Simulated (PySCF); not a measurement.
Gas-phase reaction: 2 SiF₃ + 2 O ⇌ 2 SiO + 3 F₂

Method: PySCF energies plus ideal-gas RRHO corrections (1 bar). 'Table' is the NASA 1993 thermochemical table (part measured, part estimated). After a fit of one offset per element over all species, the range-separated, M06-2X, PBE0/def2-QZVP and CCSD(T)/def2-TZVPP enthalpies, where run, lie to one side of the table for SiF₃ (+99 kJ/mol): a fault of the table's entry, another state or a shared error of the levels is possible; this was not checked at source. † marks an energy on the PBE0/def2-TZVP geometry and frequencies. Open shells (unrestricted): SiF₃ (multiplicity 2), O (multiplicity 3); the rest are closed-shell singlets. Spin-orbit splitting is ignored; it lowers the true energy and changes the entropy of O. For this reaction the table lies outside the span of B3LYP, CCSD(T), M06-2X, MP2, PBE0, r2SCAN, ωB97M-V, ωB97X-V in their largest bases here; which side is off was not settled. The table's entry may be an old estimate for SiF₃, SiO (not checked at source).

LDA/def2-TZVP† gives ΔH°(298 K) = 1081.8 kJ.

**Question.** What does r2SCAN/def2-TZVP† give, and where does the table lie?

**Answer.** r2SCAN/def2-TZVP†: 1345.7 kJ. Table: 1471.5 kJ.
